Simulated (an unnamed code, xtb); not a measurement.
One start, two levels: Ga(Me)3(NH3), reference geometry (rough xTB geometry).

```xyz
17

Ga    -0.0503    -0.0312     0.3766
C     -2.0608     0.3036     0.4877
H     -2.4455     0.8549    -0.3772
H     -2.3120     0.8967     1.3730
H     -2.6303    -0.6280     0.5586
C      1.2072     1.4913     0.8847
H      0.8686     2.4546     0.4909
H      2.2281     1.3281     0.5247
H      1.2736     1.6049     1.9709
C      0.6191    -1.9532     0.5211
H      0.4093    -2.3728     1.5091
H      1.6993    -2.0342     0.3685
H      0.1334    -2.6128    -0.2050
N      0.2250     0.1556    -1.8581
H      1.1986    -0.0259    -2.0857
H     -0.0121     1.0870    -2.1871
H     -0.3511    -0.5189    -2.3527
```
Charge 0, spin multiplicity 1.

With GFN2-xTB (xtb 6.7.1) the first stationary point (minimum) lies 1.51 kJ/mol below the start; the intended bonds are there, in a shape that is four-coordinate with largest angles of 119° and 119°; point group C3v.

Question: What does PBE0-D3(BJ)/def2-TZVP, restricted (unnamed code) give from the same start?

Answer: The same connectivity: the first stationary point (minimum) lies 7.60 kJ/mol below the start; the intended bonds are there, in a shape that is four-coordinate with largest angles of 118° and 118°; point group C3v.
Bond lengths (Å): Ga1–C2 1.995, Ga1–C6 1.995, Ga1–C10 1.995, Ga1–N14 2.185, C2–H3 1.094, C2–H4 1.094, C2–H5 1.094, C6–H7 1.094, C6–H8 1.094, C6–H9 1.094, C10–H11 1.094, C10–H12 1.094, C10–H13 1.094, N14–H15 1.013 (the first ones only); angles (°): C2–Ga1–C6 117.9, C2–Ga1–C10 117.9, C2–Ga1–N14 98.4, C6–Ga1–C10 117.9, C6–Ga1–N14 98.4, C10–Ga1–N14 98.4, Ga1–C2–H3 112.2, Ga1–C2–H4 110.3, Ga1–C2–H5 112.2, H3–C2–H4 106.9, H3–C2–H5 108.1, H4–C2–H5 106.9, Ga1–C6–H7 112.2, Ga1–C6–H8 112.2 (the first ones only).  Bonds are judged by distance (1.2 times the sum of covalent radii, 1.32 for bridging hydrogen, 1.5 where pieces are held stiffly; atoms across a flat four-ring of two O, N, S or halogen bridges, and doubly bridged s-block atoms, are not joined).
